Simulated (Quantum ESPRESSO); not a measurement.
```
CELL_PARAMETERS angstrom
      0.00000     4.17240     4.17240
      4.17240     0.00000     4.17240
      4.17240     4.17240     0.00000
ATOMIC_POSITIONS crystal
  K  0.75000 0.75000 0.75000
  K  0.25000 0.25000 0.25000
  Li 0.50000 0.50000 0.50000
  As 0.00000 0.00000 0.00000
  F  0.75645 0.24355 0.24355
  F  0.24355 0.75645 0.75645
  F  0.24355 0.75645 0.24355
  F  0.75645 0.24355 0.75645
  F  0.24355 0.24355 0.75645
  F  0.75645 0.75645 0.24355
```
The cell was made here from a computed Materials Project entry: F5 and its equivalents moved by 0.04 Å along (-1.00, 0.00, 0.00), space group kept. The parent is K2LiAsF6 in Fm-3m; whether this form has been observed was not checked. Stability against distortions was not tested.

A lattice sum over point charges, one formal value an element (K +1, Li +1, As +3, F -1), with no Sternheimer factor, costs far less than a self-consistent run. Taken along the main axis of each site's self-consistent tensor, it gives:

```
site                         V along that axis, point charges (a.u.)
---------------------------  ---------------------------------------
F (atoms 5, 6, 7, 8, 9, 10)                                    0.093
```

Q: How do the values of PBE PAW (JTH datasets; density from pw.x of a modified build of Quantum ESPRESSO, gradients reconstructed from it by a script) compare?

A: 
| site | Vzz, PAW (a.u.) | PAW over point charges |
|---|---|---|
| F | 0.784 | 8.4 |
  Cores are frozen. Against all-electron runs on small test molecules, this scheme's |Vzz| missed by −6 to +4 % (−29 % in KF) on F.
